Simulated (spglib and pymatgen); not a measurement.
```cif
data_Cs6Te36Tm22
_chemical_formula_sum 'Cs6 Tm22 Te36'
_space_group_name_H-M_alt 'C2/m'
_space_group_IT_number 12
_space_group_name_Hall '-C 2y'
_cell_length_a 26.81368
_cell_length_b 4.35719
_cell_length_c 20.33101
_cell_angle_alpha 90.000
_cell_angle_beta 100.134
_cell_angle_gamma 90.000
loop_
_atom_site_label
_atom_site_type_symbol
_atom_site_symmetry_multiplicity
_atom_site_Wyckoff_symbol
_atom_site_fract_x
_atom_site_fract_y
_atom_site_fract_z
_atom_site_occupancy
Cs1 Cs 2 a 0.00000 0.00000 0.00000 1
Cs2 Cs 4 i 0.30410 0.00000 0.40840 1
Tm1 Tm 2 d 0.00000 0.50000 0.50000 1
Tm2 Tm 4 i 0.03240 0.00000 0.75880 1
Tm3 Tm 4 i 0.15350 0.50000 0.22470 1
Tm4 Tm 4 i 0.33770 0.00000 0.18170 1
Tm5 Tm 4 i 0.20350 0.00000 0.07110 1
Tm6 Tm 4 i 0.09280 0.00000 0.37290 1
Te1 Te 4 i 0.07590 0.00000 0.21930 1
Te2 Te 4 i 0.00560 0.50000 0.35010 1
Te3 Te 4 i 0.23180 0.00000 0.22220 1
Te4 Te 4 i 0.08020 0.00000 0.51530 1
Te5 Te 4 i 0.13400 0.00000 0.71910 1
Te6 Te 4 i 0.43880 0.00000 0.14020 1
Te7 Te 4 i 0.12900 0.50000 0.07080 1
Te8 Te 4 i 0.29110 0.50000 0.07750 1
Te9 Te 4 i 0.32840 0.00000 0.62110 1
```

List the strongest reflections for Mo Kα radiation (λ = 0.71073 Å).

Simulated powder pattern, Mo Kα, λ = 0.71073 Å (kinematic, ideal powder, no thermal factors, no anomalous dispersion; the 30 strongest lines at most, above 1 %, up to 2θ = 45°):

```
2θ (°)   d (Å)  I/Imax (%)                 hkl
------  ------  ----------  ------------------
3.38    12.034          16            (-2 0 1)
3.98    10.222          46               (201)
4.07    10.007          23               (002)
7.97     5.111          12               (402)
8.19     4.978          13            (-2 0 4)
12.08    3.378          48            (-2 0 6)
12.08    3.376         100            (-5 1 1)
12.54    3.255          19               (511)
12.69    3.215          36               (114)
12.80    3.189         9.9            (-8 0 3)
14.28    2.859          20               (007)
14.32    2.851          32               (710)
14.81    2.758          11            (-7 1 3)
15.17    2.692          64               (315)
15.29    2.671          21           (-10 0 2)
15.61    2.617          11  (-10 0 3)+(-6 0 7)
17.16    2.382          19               (208)
17.22    2.374          27               (911)
18.78    2.179          49               (020)
18.87    2.168          72            (-7 1 7)
20.51    1.996          12   (11 1 2)+(-2 2 4)
21.60    1.897          12               (717)
22.38    1.831          19            (-2 2 6)
22.79    1.799          12   (12 0 5)+(-8 2 3)
23.67    1.733          13         (027)+(917)
24.30    1.688          12           (-10 2 2)
25.54    1.608          13               (228)
30.67    1.344          11            (5 1 13)
30.71    1.342          17  (-19 1 2)+(12 2 6)
32.88    1.256          14            (-7 3 7)
```

Structure: Materials Project mp-1201357, relaxed with DFT. (spglib and pymatgen; tolerance 0.01 Å.)
